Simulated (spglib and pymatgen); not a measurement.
A powder of NaIn is cubic.

Simulated powder pattern, Fe Kα, λ = 1.93735 Å (kinematic, ideal powder, no thermal factors, no anomalous dispersion; the 18 strongest lines at most, above 1 %, up to 2θ = 90°):

```json
[
 {"2θ (°)": "26.52", "I/Imax (%)": "52"},
 {"2θ (°)": "43.99", "I/Imax (%)": "100"},
 {"2θ (°)": "52.10", "I/Imax (%)": "26"},
 {"2θ (°)": "63.96", "I/Imax (%)": "17"},
 {"2θ (°)": "70.50", "I/Imax (%)": "11"},
 {"2θ (°)": "80.88", "I/Imax (%)": "35"},
 {"2θ (°)": "86.94", "I/Imax (%)": "9.0"}
]
```

Question: What lattice and cell parameters give these lines?

Answer: With 1/d² = (h² + k² + l²)/a², the values of sin²θ stand in the ratios 3 : 8 : 11 : 16 : 19 : 24 : 27. Centring F, a = 7.316 Å, b = 7.316 Å, c = 7.316 Å, α = 90.00°, β = 90.00°, γ = 90.00°. Lines: 26.52° (111), 43.99° (220), 52.10° (311), 63.96° (400), 70.50° (331), 80.88° (422), 86.94° (511)+(333). The structure behind the pattern has space group Fd-3m, origin choice 1 (No. 227); the lines alone need not fix it.

Coordinates from mp-20628 of the Materials Project (computed, not measured). (spglib and pymatgen; tolerance 0.01 Å.)
